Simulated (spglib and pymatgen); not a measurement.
Space group P-43m (No. 215); a = b = c = 5.7811 Å, α = β = γ = 90.00°

```csv
atom,site,symmetry,x,y,z
Zn,3c,-42.m,0.0000,0.5000,0.5000
Cd,1a,-43m,0.0000,0.0000,0.0000
Se,4e,.3m,0.2615,0.2615,0.2615
```

All Zn atoms are moved by 0.15 Å along [001], the rest is kept.

**Question.** Give the symmetry of the changed crystal and its independent sites.

**Answer.** Orthorhombic, point group mm2 (order 4, from 24), Pearson symbol oS16. Sites in one of the equivalent settings:

Space group Cmm2 (No. 35); a = b = 8.176 Å, c = 5.781 Å, α = β = γ = 90.00°

| atom | site | symmetry | x | y | z |
|---|---|---|---|---|---|
| Zn | 4c | ..2 | 0.2500 | 0.2500 | 0.5259 |
| Zn | 2b | mm2 | 0.0000 | 0.5000 | 0.0259 |
| Cd | 2a | mm2 | 0.0000 | 0.0000 | 0.0000 |
| Se | 4e | m.. | 0.0000 | 0.2615 | 0.2615 |
| Se | 4d | .m. | 0.7385 | 0.0000 | 0.7385 |

Structure: Materials Project mp-1079034, relaxed with DFT. By spglib and pymatgen, symprec 0.01 Å.
